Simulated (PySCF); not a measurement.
Gas-phase reaction: 2 GaBr + Ga2F6 = 2 BrF + 4 GaF

Energies from PySCF, thermal terms from the rigid-rotor harmonic-oscillator model, ideal gas at 1 bar. † marks an energy on the PBE0/def2-TZVP geometry and frequencies; other levels use their own. MP2 freezes the core. 6-31G* has spherical d functions here. All species are closed-shell singlets. B3LYP is the form with VWN-RPA correlation. Br, Ga: all electrons, no relativistic terms. Ga2F6: computed as isolated molecules; such fragments, hydroxides, amides, oligomers or adducts are transient or little studied in the gas. MP2 isn't extrapolated to the basis-set limit; its ΔH°(298 K) is 1138.4 kJ in def2-SVP and 1061.4 kJ in def2-TZVPP. The harmonic model lacks anharmonicity and excited electronic states, which grow with temperature; levels with a mode under 35 cm⁻¹ are left out. Soft modes under 120 cm⁻¹ make the harmonic entropy rough for Ga2F6.

```csv
level,"ΔE electronic, kJ","ΔH°(298 K), kJ","ΔS°(298 K), J/K","ΔG°(1800 K), kJ"
B3LYP/6-31G*,933,919,438,181
B3LYP/def2-TZVP†,865,851,437,114
HF/6-31G*,1080,1066,444,317
HF/def2-TZVP†,1046,1032,437,295
M06-2X/def2-TZVP†,1048,1034,437,298
MP2/def2-SVP†,1152,1138,437,402
PBE/def2-SVP,949,935,434,205
PBE/def2-TZVP†,861,847,437,110
PBE0/def2-TZVP,951,937,437,200
r2SCAN/def2-TZVP†,1001,987,437,250
ωB97X-V/def2-TZVP†,969,955,437,218
```
ΔH° is lowest at PBE/def2-TZVP† and highest at MP2/def2-SVP†. No reference value is set beside these.
